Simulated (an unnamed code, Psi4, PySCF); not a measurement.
C3H12AlN, charge +1, doublet, geometry from GFN2-xTB (such geometries of metal compounds can be far from the true shape) (a state made from the parent by changing its charge; the spin is typed, not shown lowest). Base run: PySCF with CCSD(T)/STO-3G.

Input for PySCF:
```python
from pyscf import gto, scf, cc

mol = gto.M(
    atom='''
Al   -0.142130    0.069631    0.117655
C     0.059095    2.062369   -0.135822
H     1.055196    2.396970    0.157906
H    -0.674458    2.560241    0.499045
H    -0.130733    2.345888   -1.172160
C     0.423976   -0.656757    1.914215
H     1.394530   -0.255588    2.210023
H     0.467910   -1.746869    1.900881
H    -0.317159   -0.349248    2.652586
C    -1.790194   -0.765238   -0.696363
H    -2.657540   -0.423231   -0.130877
H    -1.746383   -1.853876   -0.638381
H    -1.912383   -0.459390   -1.736545
N     1.337364   -0.655189   -1.107063
H     1.363859   -1.676747   -1.119988
H     2.266873   -0.344014   -0.817869
H     1.219171   -0.355259   -2.076868
''',
    basis='sto-3g',
    charge=1,
    spin=1,
    verbose=4,
)

mf = scf.UHF(mol)
mf.kernel()

mycc = cc.CCSD(mf)
mycc.kernel()
et = mycc.ccsd_t()
print('E(CCSD(T)) = %.10f' % (mycc.e_tot + et))
```

The same geometry, method and basis name were run in the unnamed code and Psi4 and PySCF, at each program's defaults and at the settings that a row names. The base is PySCF at its defaults. Differences at the defaults can come from grids, fitting, cores and function types together.

| code and settings | ΔE vs base (mEh) | basis functions | E (Eh) | SCF cycles |
|---|---|---|---|---|
| PySCF, defaults (exact integrals, spherical functions, all electrons correlated) | 0.000 | 41 | -412.14837 | 20 |
| Psi4, defaults (exact integrals, spherical functions, all electrons correlated) | 0.000 | 41 | -412.14837 | 22 |
| unnamed code, defaults (factorised integrals, spherical functions, frozen core) | 9.744 | 41 | -412.13863 | - |
| PySCF, frozen core | 9.716 | 41 | -412.13865 | 20 |
| Psi4, exact integrals, spherical functions, frozen core | 9.716 | 41 | -412.13865 | 22 |
| unnamed code, high accuracy, frozen core | 9.716 | 41 | -412.13865 | - |

Open shells are given as the SCF converged; they aren't shown to be the lowest states, and a large step between rows can be another state.
